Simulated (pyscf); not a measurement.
`[SiH3][SiH2][GeH3]` → `[SiH2]=[SiH2]` + `[GeH4]` (elimination; singlet surface; Ge–Si, H–Si broken, Ge–H formed). Optimised with ωB97X-D3(BJ)/def2-SVP in PySCF. Energies in kcal/mol from the reactant's lowest minimum found.

```tsv
level	barrier	reaction energy
ωB97X-D3(BJ)/def2-TZVP	…	…
PBE/def2-TZVP	…	+51.4
r²SCAN/def2-TZVP	70.7	+54.2
M06-2X/def2-TZVP	68.6	+54.1
ωB97M-D3(BJ)/def2-TZVP	71.4	+54.0
HF/def2-TZVP	84.3	+54.2
```

Fill in the missing entries.


- ωB97X-D3(BJ)/def2-TZVP, barrier: 74.6
- ωB97X-D3(BJ)/def2-TZVP, reaction energy: +60.3
- PBE/def2-TZVP, barrier: 66.2

The functionals in the table span 8.5 kcal/mol in this barrier, from PBE to ωB97X-D3(BJ). At the saddle there is also a short Ge–Si contact that neither side keeps. This is the saddle that the search found; another between the same sides may lie lower. Elements up to Kr have no core potential and no relativistic terms here.
